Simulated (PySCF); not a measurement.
Gas-phase reaction: SF6 → SF + 5 F

Computed with PySCF and rigid-rotor harmonic-oscillator thermochemistry at 1 bar. Table values come from the NASA 1993 polynomials. † marks an energy on the PBE0/def2-TZVP geometry and frequencies. MP2 freezes the core. Open shells (unrestricted): SF (multiplicity 2), F (multiplicity 2); the rest are closed-shell singlets. Spin-orbit splitting is ignored; it lowers the true energy and changes the entropy of SF, F. MP2 isn't extrapolated to the basis-set limit. The table's entry may be an old estimate for SF (not checked at source).

MP2/def2-SVP† gives ΔH°(298 K) = 1450.5 kJ.

Problem. What does ωB97M-V/def2-TZVP† give, and where does the table lie?

Solution. ωB97M-V/def2-TZVP†: 1626.4 kJ. Table: 1630.4 kJ.
